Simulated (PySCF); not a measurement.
Gas-phase reaction: GaI + I₂ ⇌ GaI₃

Method: PySCF energies (xtb for GFN2) plus ideal-gas RRHO corrections (1 bar). † marks an energy on the PBE0/def2-TZVP geometry and frequencies; other levels use their own. MP2 freezes the core. All species are closed-shell singlets. I: scalar-relativistic def2 core potential, no spin-orbit coupling. Ga: all electrons, no relativistic terms. MP2 isn't extrapolated to the basis-set limit.

| level | ΔH°(298 K), kJ |
|---|---|
| GFN2-xTB | -222 |
| M06-2X/def2-TZVP† | ___ |
| MP2/def2-TZVPP† | ___ |
| PBE0/def2-QZVP† | -238 |
| ωB97X-V/def2-TZVP† | -256 |

### Question
Fill in the missing entries.

### Answer

- M06-2X/def2-TZVP†, ΔH°(298 K), kJ: -260
- MP2/def2-TZVPP†, ΔH°(298 K), kJ: -298
